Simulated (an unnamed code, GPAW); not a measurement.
**Geometry or basis: what sets the conductance of furan-2,5-dithiol between two Au chains**

Wanted: T(E) of furan-2,5-dithiol between two Au chains at a relaxed geometry in two programs, beside the unrelaxed structure.

Main program and level: GPAW 26.7.0 and the unnamed code; unnamed-code plane waves; relaxation of the junction with the lead ends held; PAW set soft_1, in the first sound run; inputs show where later runs differ.

### 1. The structure

The cell holds 21 atoms: 12 Au, 2 S, 4 C, 1 O and 2 H. Its edges and angles: a = 14.088 Å, b = 9.000 Å, c = 36.671 Å, α = 90.0°, β = 90.0°, γ = 90.0°. Regions: left lead, 6 atoms (6 Au); channel, 9 atoms (2 S, 4 C, 1 O and 2 H); right lead, 6 atoms (6 Au). Vacuum lies along a and b. The structure is stacked along c, and the current runs across the ab planes.

### 2. Relaxing the atoms

Transmission follows bond lengths closely, so the atoms between the held lead ends are relaxed first, from a slightly shaken start that lets symmetry break.

input.yaml reads:

```yaml
crystal:
  lattice:
    - [14.0880625097, 0.0, 0.0]
    - [0.0, 9.0, 0.0]
    - [0.0, 0.0, 36.6706684598]
  atoms:
    - { symbol: Au, position: [0.5, 0.5, 0.0354506764] }
    - { symbol: Au, position: [0.5, 0.5, 0.1063520291] }
    - { symbol: Au, position: [0.5, 0.5, 0.1772533819] }
    - { symbol: Au, position: [0.5, 0.5, 0.2481547346] }
    - { symbol: Au, position: [0.5007639945, 0.505035591, 0.3175947031] }
    - { symbol: Au, position: [0.5035915801, 0.499842276, 0.3893029836] }
    - { symbol: S, position: [0.3535386548, 0.4963886696, 0.4216216066] }
    - { symbol: C, position: [0.375203301, 0.5019451421, 0.4691899029] }
    - { symbol: O, position: [0.4586136452, 0.4947619676, 0.4846674336] }
    - { symbol: H, position: [0.23275497, 0.50727606, 0.4936806154] }
    - { symbol: C, position: [0.3047024201, 0.5042829495, 0.4967334532] }
    - { symbol: C, position: [0.4535481646, 0.4972665319, 0.5204298895] }
    - { symbol: C, position: [0.3577234728, 0.502975137, 0.5295907526] }
    - { symbol: S, position: [0.5549014049, 0.4974175628, 0.5494780788] }
    - { symbol: H, position: [0.3298644171, 0.4971197895, 0.5557728165] }
    - { symbol: Au, position: [0.5021583795, 0.5017248016, 0.6099096156] }
    - { symbol: Au, position: [0.5008397906, 0.4977488532, 0.6811389035] }
    - { symbol: Au, position: [0.5, 0.5, 0.7518452654] }
    - { symbol: Au, position: [0.5, 0.5, 0.8227466181] }
    - { symbol: Au, position: [0.5, 0.5, 0.8936479709] }
    - { symbol: Au, position: [0.5, 0.5, 0.9645493236] }
kpoints:
  mp_grid: { grid: [1, 1, 2] }
hamiltonian:
  xc: pbe
  pseudopotentials: { kind: paw, paw: { folder: soft_1 } }
scf:
  occupations: { method: fermi_dirac, width: 0.1 }
relax:
  f_tol: 0.03
  max_steps: 80
  constraints: [{ sites: [0, 1, 2, 3, 17, 18, 19, 20] }]
```

Command:

```
> dft run input.yaml --threads 4 --pin off --max-ram 8192MiB --backend cpu --events-out ev --progress --plain --runs-dir out
```

Numbers of over 12 decimals in the logs are rounded to 6 here.

The log of the run:

```text
Engine: dft, x86_64-unknown-linux-gnu
Pseudopotentials: kind: paw
Pseudopotential: Au, paw, valence charge 19, recommended cutoff 420 eV (normal), soft_1/Au.paw
Pseudopotential: S, paw, valence charge 6, recommended cutoff 420 eV (normal), soft_1/S.paw
Pseudopotential: C, paw, valence charge 4, recommended cutoff 420 eV (normal), soft_1/C.paw
Pseudopotential: O, paw, valence charge 6, recommended cutoff 420 eV (normal), soft_1/O.paw
Pseudopotential: H, paw, valence charge 1, recommended cutoff 420 eV (normal), soft_1/H.paw
Functional definition: PBE
  parameter kappa = 0.804
  parameter beta = 0.066725
  exchange = pbe_x(kappa = kappa, mu = beta*pi^2/3)
  correlation = pbe_c(beta = beta)
Crystal: 21 atoms, lattice volume = 4649.568 Å³
Basis set: ecut = 420 eV, 90783 PW (Γ), exchange–correlation on 192×128×500 points (8 copies of the dense FFT grid, shifted against one another)
Bands: 159, of which v1, the nominal top of the filled ones, is band 132 counted from 1 (131 counted from 0)
Symmetry: 1 space group operations
Space group: P1 (ITA 1), of the structure as read, at distance tolerance 1.7e-4 Å
k-points: 2
Non-local potential: Au, projectors of the file, l = 0: 3, l = 1: 2, l = 2: 2, l = 3: 1
Non-local potential: S, projectors of the file, l = 0: 2, l = 1: 2, l = 2: 1
Non-local potential: C, projectors of the file, l = 0: 2, l = 1: 2, l = 2: 1
Non-local potential: O, projectors of the file, l = 0: 2, l = 1: 2, l = 2: 1
Non-local potential: H, projectors of the file, l = 0: 2, l = 1: 1
PAW form: soft (Blöchl's): semilocal exchange-correlation on the pseudo side does not see the compensation charge
PAW one-centre angular grid: Au, 590 points (default); XC on 64 Gauss nodes
PAW one-centre angular grid: S, 110 points (default); XC on 64 Gauss nodes
PAW one-centre angular grid: C, 110 points (default); XC on 64 Gauss nodes
PAW one-centre angular grid: O, 110 points (default); XC on 64 Gauss nodes
PAW one-centre angular grid: H, 110 points (default); XC on 64 Gauss nodes
Initial density: superposition of atomic densities (neutral atoms: chi_scale 0, normalization atom)
Initial wavefunctions: pseudopotential atomic-orbital guess
Functional: x = pbe(κ = 0.804, μ = 0.219515), c = pbe(β = 0.066725)
SCF iter   1: F=—  HF=-161208.810219 eV  |F-HF|=—  |Δ(HF+E_count)|=         —  Δρ=2.14e-2  dr2=3.16e1  ethr=3.10e-3  ⟨swp⟩=9.0  Hψ=1593  notcnv=0  defer=20
preconditioner: auto → LDOS  [metal: Δε(μ)=0.138 eV  Ē_g=6.543 eV  σ=0.100 eV  W_gap=0.31  n_scr=384 (ndim 8)  ℏωp=6.9 eV  f_vac=0.827  D(μ)=20.45/eV (n_scr^D=56)  β→1.0]
SCF iter   2: F=—  HF=-161209.975167 eV  |F-HF|=—  |Δ(HF+E_count)|=    1.16e0  Δρ=2.14e-2  dr2=8.97e1  ethr=3.10e-3  ⟨swp⟩=4.0  Hψ=774  notcnv=0  defer=26  recentre
SCF iter   3: F=—  HF=-161203.815041 eV  |F-HF|=—  |Δ(HF+E_count)|=    6.16e0  Δρ=8.40e-3  dr2=1.29e1  ethr=3.10e-3  ⟨swp⟩=3.5  Hψ=731  notcnv=0  defer=36
SCF iter   4: F=—  HF=-161202.175127 eV  |F-HF|=—  |Δ(HF+E_count)|=    1.64e0  Δρ=2.70e-3  dr2=9.23e-1  ethr=3.10e-3  ⟨swp⟩=3.0  Hψ=566  notcnv=0  defer=28
SCF iter   5: F=—  HF=-161202.064863 eV  |F-HF|=—  |Δ(HF+E_count)|=   1.10e-1  Δρ=1.79e-3  dr2=5.37e-1  ethr=3.50e-4  ⟨swp⟩=3.0  Hψ=555  notcnv=0  defer=26
SCF iter   6: F=—  HF=-161202.025613 eV  |F-HF|=—  |Δ(HF+E_count)|=   3.92e-2  Δρ=9.61e-4  dr2=9.44e-2  ethr=2.04e-4  ⟨swp⟩=2.0  Hψ=307  notcnv=0  defer=26
SCF iter   7: F=—  HF=-161202.015608 eV  |F-HF|=—  |Δ(HF+E_count)|=   1.00e-2  Δρ=5.87e-4  dr2=3.87e-2  ethr=3.58e-5  ⟨swp⟩=2.0  Hψ=462  notcnv=0  defer=26
SCF iter   8: F=—  HF=-161202.011962 eV  |F-HF|=—  |Δ(HF+E_count)|=   3.65e-3  Δρ=3.17e-4  dr2=1.48e-2  ethr=1.47e-5  ⟨swp⟩=2.5  Hψ=545  notcnv=0  defer=26
SCF iter   9: F=—  HF=-161202.011259 eV  |F-HF|=—  |Δ(HF+E_count)|=   7.03e-4  Δρ=1.42e-4  dr2=1.48e-3  ethr=5.61e-6  ⟨swp⟩=2.0  Hψ=462  notcnv=0  defer=26
SCF iter  10: F=—  HF=-161202.011426 eV  |F-HF|=—  |Δ(HF+E_count)|=   1.67e-4  Δρ=6.26e-5  dr2=3.84e-4  ethr=5.62e-7  ⟨swp⟩=2.0  Hψ=417  notcnv=0  defer=26
SCF iter  11: F=—  HF=-161202.011562 eV  |F-HF|=—  |Δ(HF+E_count)|=   1.36e-4  Δρ=3.33e-5  dr2=1.74e-4  ethr=1.46e-7  ⟨swp⟩=2.0  Hψ=462  notcnv=0  defer=26
SCF iter  12: F=—  HF=-161202.011580 eV  |F-HF|=—  |Δ(HF+E_count)|=   1.75e-5  Δρ=1.64e-5  dr2=3.84e-5  ethr=6.58e-8  ⟨swp⟩=1.5  Hψ=313  notcnv=0  defer=26
SCF iter  13: F=-161202.011585 eV  HF=-161202.011586 eV  |F-HF|=1.29e-6  |Δ(HF+E_count)|=   6.93e-6  Δρ=9.35e-6  dr2=1.04e-5  ethr=8.52e-9  ⟨swp⟩=4.0  Hψ=1003  notcnv=0
SCF 1 converged in 13 iterations: F = -161202.011585 eV  dr2 = 1.04e-5
  greatest PAW one-centre occupation: 1.000 electrons in one spin orbital (limit 2), on the Au atom at site 15 (counted from 0), in its partial waves of l = 0
relax step   1: F+E_penalty+E_count = -161202.01158517 eV  Δ(F+E_penalty+E_count) = +0.000e0 eV  max|allowed force component| = 3.704e0 eV/Å  Δτ_max = 0.0000 Å  (13 SCF iters, dr2 threshold 2.25e-5 eV, accepted)
Initial density: handed on by an earlier stage of this run
Initial wavefunctions: those handed on with the density
iter 1 solved again at ethr=4.54e-4 eV; its pass at ethr=3.10e-3 eV (dr2=1.20e0 eV) is discarded
SCF iter   1: F=—  HF=-161202.714861 eV  |F-HF|=—  |Δ(HF+E_count)|=         —  Δρ=3.79e-3  dr2=1.07e0  ethr=4.54e-4  ⟨swp⟩=2.0  Hψ=1066  notcnv=0  defer=28
preconditioner: auto → LDOS  [insulator: Δε(μ)=0.356 eV  Ē_g=6.941 eV  σ=0.100 eV  W_gap=0.70  n_scr=384 (ndim 8)  ℏωp=7.0 eV  f_vac=0.836  D(μ)=11.75/eV (n_scr^D=16)  ε∞_Penn≈2.0  β→1.0]
SCF iter   2: F=—  HF=-161202.661185 eV  |F-HF|=—  |Δ(HF+E_count)|=   5.37e-2  Δρ=1.64e-3  dr2=2.19e-1  ethr=4.05e-4  ⟨swp⟩=2.0  Hψ=484  notcnv=0  defer=28
SCF iter   3: F=—  HF=-161202.626643 eV  |F-HF|=—  |Δ(HF+E_count)|=   3.45e-2  Δρ=7.45e-4  dr2=5.35e-2  ethr=8.29e-5  ⟨swp⟩=2.0  Hψ=631  notcnv=0  defer=28
SCF iter   4: F=—  HF=-161202.614919 eV  |F-HF|=—  |Δ(HF+E_count)|=   1.17e-2  Δρ=1.72e-4  dr2=2.69e-3  ethr=2.03e-5  ⟨swp⟩=2.0  Hψ=435  notcnv=0  defer=28
SCF iter   5: F=—  HF=-161202.614890 eV  |F-HF|=—  |Δ(HF+E_count)|=   2.90e-5  Δρ=9.60e-5  dr2=1.02e-3  ethr=1.02e-6  ⟨swp⟩=2.0  Hψ=454  notcnv=0  defer=28
SCF iter   6: F=—  HF=-161202.614994 eV  |F-HF|=—  |Δ(HF+E_count)|=   1.04e-4  Δρ=5.96e-5  dr2=3.74e-4  ethr=3.86e-7  ⟨swp⟩=2.0  Hψ=366  notcnv=0  defer=28
SCF iter   7: F=-161202.614943 eV  HF=-161202.614972 eV  |F-HF|=2.84e-5  |Δ(HF+E_count)|=   2.25e-5  Δρ=3.03e-5  dr2=8.92e-5  ethr=3.79e-8  ⟨swp⟩=3.0  Hψ=1218  notcnv=0
SCF 2 converged in 7 iterations: F = -161202.614943 eV  dr2 = 8.92e-5
[...]
relax step   3: F+E_penalty+E_count = -161202.87573553 eV  Δ(F+E_penalty+E_count) = -2.608e-1 eV  max|allowed force component| = 4.860e-1 eV/Å  Δτ_max = 0.1983 Å  (7 SCF iters, dr2 threshold 1.00e-4 eV, accepted)
[... from here on, the SCF cycles and remarks between the steps are left out ...]
relax step   4: F+E_penalty+E_count = -161203.00226658 eV  Δ(F+E_penalty+E_count) = -1.265e-1 eV  max|allowed force component| = 3.022e-1 eV/Å  Δτ_max = 0.1926 Å  (8 SCF iters, dr2 threshold 1.48e-5 eV, accepted)
relax step   5: F+E_penalty+E_count = -161203.12041937 eV  Δ(F+E_penalty+E_count) = -1.182e-1 eV  max|allowed force component| = 2.801e-1 eV/Å  Δτ_max = 0.1964 Å  (8 SCF iters, dr2 threshold 5.71e-6 eV, accepted)
relax step   6: F+E_penalty+E_count = -161203.24740165 eV  Δ(F+E_penalty+E_count) = -1.270e-1 eV  max|allowed force component| = 2.653e-1 eV/Å  Δτ_max = 0.1958 Å  (7 SCF iters, dr2 threshold 3.03e-5 eV, accepted)
relax step   7: F+E_penalty+E_count = -161203.35827798 eV  Δ(F+E_penalty+E_count) = -1.109e-1 eV  max|allowed force component| = 2.382e-1 eV/Å  Δτ_max = 0.1956 Å  (7 SCF iters, dr2 threshold 6.05e-5 eV, accepted)
relax step   8: F+E_penalty+E_count = -161203.41177920 eV  Δ(F+E_penalty+E_count) = -5.350e-2 eV  max|allowed force component| = 2.181e-1 eV/Å  Δτ_max = 0.1999 Å  (7 SCF iters, dr2 threshold 4.57e-5 eV, accepted)
relax step   9: F+E_penalty+E_count = -161203.39368376 eV  Δ(F+E_penalty+E_count) = +1.810e-2 eV  max|allowed force component| = 2.536e-1 eV/Å  Δτ_max = 0.1950 Å  (7 SCF iters, dr2 threshold 3.84e-5 eV, rejected (line search))
relax step  10: F+E_penalty+E_count = -161203.43364957 eV  Δ(F+E_penalty+E_count) = -2.187e-2 eV  max|allowed force component| = 8.947e-2 eV/Å  Δτ_max = 0.0942 Å  (9 SCF iters, accepted)
relax step  11: F+E_penalty+E_count = -161203.43850035 eV  Δ(F+E_penalty+E_count) = -4.851e-3 eV  max|allowed force component| = 4.411e-2 eV/Å  Δτ_max = 0.0974 Å  (8 SCF iters, dr2 threshold 1.35e-6 eV, accepted)
relax step  12: F+E_penalty+E_count = -161203.44294310 eV  Δ(F+E_penalty+E_count) = -4.443e-3 eV  max|allowed force component| = 5.735e-2 eV/Å  Δτ_max = 0.1219 Å  (9 SCF iters, accepted)
relax step  13: F+E_penalty+E_count = -161203.44853074 eV  Δ(F+E_penalty+E_count) = -5.588e-3 eV  max|allowed force component| = 8.648e-2 eV/Å  Δτ_max = 0.1895 Å  (10 SCF iters, accepted)
relax step  14: F+E_penalty+E_count = -161203.45197195 eV  Δ(F+E_penalty+E_count) = -3.441e-3 eV  max|allowed force component| = 6.872e-2 eV/Å  Δτ_max = 0.0881 Å  (7 SCF iters, dr2 threshold 7.48e-6 eV, accepted)
relax step  15: F+E_penalty+E_count = -161203.45449739 eV  Δ(F+E_penalty+E_count) = -2.525e-3 eV  max|allowed force component| = 4.088e-2 eV/Å  Δτ_max = 0.1183 Å  (7 SCF iters, dr2 threshold 2.98e-6 eV, accepted)
relax step  16: F+E_penalty+E_count = -161203.45522582 eV  Δ(F+E_penalty+E_count) = -7.284e-4 eV  max|allowed force component| = 7.349e-2 eV/Å  Δτ_max = 0.1700 Å  (9 SCF iters, accepted)
relax step  17: F+E_penalty+E_count = -161203.45666779 eV  Δ(F+E_penalty+E_count) = -1.442e-3 eV  max|allowed force component| = 2.793e-2 eV/Å  Δτ_max = 0.0544 Å  (7 SCF iters, dr2 threshold 1.91e-6 eV, accepted)
iter 1 solved again at ethr=2.77e-10 eV; its pass at ethr=3.10e-3 eV (dr2=7.32e-7 eV) is discarded
SCF iter   1: F=—  HF=-161203.456689 eV  |F-HF|=—  |Δ(HF+E_count)|=         —  Δρ=3.61e-6  dr2=7.26e-7  ethr=2.77e-10  ⟨swp⟩=1.0  Hψ=748  notcnv=0  defer=35
preconditioner: auto → LDOS  [metal: Δε(μ)=0.238 eV  Ē_g=6.961 eV  σ=0.100 eV  W_gap=0.47  n_scr=384 (ndim 8)  ℏωp=7.0 eV  f_vac=0.836  D(μ)=11.84/eV (n_scr^D=16)  β→1.0]
SCF iter   2: F=—  HF=-161203.456668 eV  |F-HF|=—  |Δ(HF+E_count)|=   2.09e-5  Δρ=3.32e-6  dr2=6.37e-7  ethr=2.75e-10  ⟨swp⟩=3.0  Hψ=469  notcnv=0  defer=35
SCF iter   3: F=—  HF=-161203.456668 eV  |F-HF|=—  |Δ(HF+E_count)|=   6.87e-9  Δρ=1.90e-6  dr2=1.82e-7  ethr=2.41e-10  ⟨swp⟩=3.0  Hψ=461  notcnv=0  defer=35
SCF iter   4: F=-161203.456668 eV  HF=-161203.456668 eV  |F-HF|=9.67e-8  |Δ(HF+E_count)|=   2.99e-7  Δρ=6.49e-7  dr2=3.55e-8  ethr=3.79e-11  ⟨swp⟩=5.0  Hψ=975  notcnv=0
SCF 18 converged in 4 iterations: F = -161203.456668 eV  dr2 = 3.55e-8
relax step  18: F+E_penalty+E_count = -161203.45666819 eV  Δ(F+E_penalty+E_count) = -3.969e-7 eV  max|allowed force component| = 2.767e-2 eV/Å  Δτ_max = 0.0000 Å  (4 SCF iters, accepted)
SCF converged after 4 iterations
Free energy (F): -161203.456668 eV
Harris-Foulkes:  -161203.456668 eV  (|F-HF|=9.67e-8)
Internal energy: -161203.031025 eV  (E = F + TS)
E sigma→0 (E₀):  -161203.243847 eV
Entropy (-TS):   -0.425643 eV (-20.269 meV/atom)
Fermi energy:    -4.605741 eV
--- Per-component energies (eV) ---
  E_band       = -8165.528845
  E_kinetic    = 7697.776290
  E_local      = -96724.229944  (includes V_loc(G=0)·N_el)
  E_nonlocal   = 1398.792212
  E_hartree    = 43974.002033
  E_xc         = -3010.518249
  E_vxc        = -3606.609249  (∫ρ·V_xc dr)
  E_paw        = -118574.462972  (= ΣΔE_a)
  E_vpaw       = -4879.283790  (= ΣTr[D̂ρ^β])
  E_aug_tail   = 0.018353  (compensation charges beyond the density's cutoff)
  E_ewald      = 4035.591251
  E_smearing   = -0.425643  (= −TS)
  E_closure    = -0.000000  (closes the sum)
  Σ components = -161203.456668   (vs F -161203.456668, Δ=0.00e0)
--- Forces (eV/Å), atoms counted from 1 ---
  atom   1  Au    -0.00082130    -0.01221422     0.08187291
  atom   2  Au     0.00728184    -0.00196979    -0.12909460
  atom   3  Au     0.01390959     0.09889012     0.20485576
  atom   4  Au    -0.02360210    -0.09409718     0.22711600
  atom   5  Au    -0.00297855    -0.00621843     0.01147025
  atom   6  Au     0.00017840    -0.01113999    -0.01908259
  atom   7  S      0.00070417     0.01950234     0.00832207
  atom   8  C      0.02767201    -0.00983518    -0.02144756
  atom   9  O     -0.01561590    -0.00526521     0.00049579
  atom  10  H      0.00062894    -0.00191965     0.00215161
  atom  11  C     -0.00661216     0.00910575     0.01589443
  atom  12  C      0.02152424     0.02300731     0.01662218
  atom  13  C     -0.02191816    -0.02027791    -0.00421883
  atom  14  S     -0.00844151    -0.01942212    -0.00707563
  atom  15  H      0.00183015    -0.00184671    -0.00519044
  atom  16  Au    -0.00330393     0.02600239    -0.01111253
  atom  17  Au    -0.00566720    -0.01427040    -0.00227483
  atom  18  Au     0.06136865     0.07846077    -0.20770584
  atom  19  Au    -0.04985922    -0.07005566    -0.21791885
  atom  20  Au     0.00085434     0.00845364     0.14455240
  atom  21  Au     0.00279310     0.00510679    -0.08820309
  max |Σ_I F_I| component: 7.46e-5 eV/Å
--- Relaxed structure (18 steps of the walk, 17 accepted, 0 SCFs on fresh bases) ---
  F+E_penalty+E_count = -161203.45666819 eV   max|allowed force component| = 2.767e-2 eV/Å
  atoms:
    - { symbol: Au, position: [0.500000, 0.5, 0.035451] }
    - { symbol: Au, position: [0.500000, 0.5, 0.106352] }
    - { symbol: Au, position: [0.500000, 0.5, 0.177253] }
    - { symbol: Au, position: [0.500000, 0.5, 0.248155] }
    - { symbol: Au, position: [0.506618, 0.608721, 0.315018] }
    - { symbol: Au, position: [0.474103, 0.500445, 0.379228] }
    - { symbol: S, position: [0.385613, 0.436991, 0.429226] }
    - { symbol: C, position: [0.402586, 0.476507, 0.473720] }
    - { symbol: O, position: [0.487592, 0.484162, 0.492421] }
    - { symbol: H, position: [0.252464, 0.490177, 0.491604] }
    - { symbol: C, position: [0.326944, 0.491021, 0.499126] }
    - { symbol: C, position: [0.465834, 0.499656, 0.529237] }
    - { symbol: C, position: [0.366085, 0.504716, 0.533399] }
    - { symbol: S, position: [0.556377, 0.506823, 0.559341] }
    - { symbol: H, position: [0.330246, 0.516708, 0.559421] }
    - { symbol: Au, position: [0.506539, 0.486189, 0.619030] }
    - { symbol: Au, position: [0.461638, 0.410202, 0.684854] }
    - { symbol: Au, position: [0.500000, 0.5, 0.751845] }
    - { symbol: Au, position: [0.500000, 0.5, 0.822747] }
    - { symbol: Au, position: [0.500000, 0.5, 0.893648] }
    - { symbol: Au, position: [0.500000, 0.5, 0.9645493236] }
```

The job ended after 3.9 min (4 threads of Intel Xeon 6975P-C (Granite Rapids), shared host; peak memory 6.5 GiB; 15 min of CPU time).

Relaxation path:

```csv
step,energy less that of the first step (eV),largest force component (eV/Å)
1,0.0000,3.7037
2,-0.6034,2.0671
3,-0.8642,0.4860
4,-0.9907,0.3022
5,-1.1088,0.2801
6,-1.2358,0.2653
7,-1.3467,0.2382
8,-1.4002,0.2181
9,-1.3821,0.2536
10,-1.4221,0.0895
11,-1.4269,0.0441
12,-1.4314,0.0573
13,-1.4369,0.0865
14,-1.4404,0.0687
15,-1.4429,0.0409
16,-1.4436,0.0735
17,-1.4451,0.0279
18,-1.4451,0.0277
```

Relaxation step 9 was tried and not accepted.

The atoms that moved most (Å):

```csv
atom,dx,dy,dz,length
Au17,-0.552,-0.788,0.136,0.972
Au5,0.082,0.933,-0.094,0.942
S7,0.452,-0.535,0.279,0.753
Au6,-0.415,0.005,-0.369,0.556
O9,0.408,-0.095,0.284,0.507
C8,0.386,-0.229,0.166,0.478
S14,0.021,0.085,0.362,0.372
Au16,0.062,-0.140,0.334,0.368
```

This step gave:

```yaml
free_energy: -161203.4567 eV
smearing_term_ts: 0.4256 eV
symmetry_operations: 1
```

The relaxation lowered the energy of the cell by 1.45 eV.

(Part 1 of 4 ends here.)

[Logs are printed without paths, hosts, clocks, repeated set-up lines and the standing remarks that a program may print on its own settings, such as how far it seeks lower states.]

[Hosts, paths, dates, database ids (printed as entryN), source tags and the programs' standing remarks are cut or masked in the printed files.]
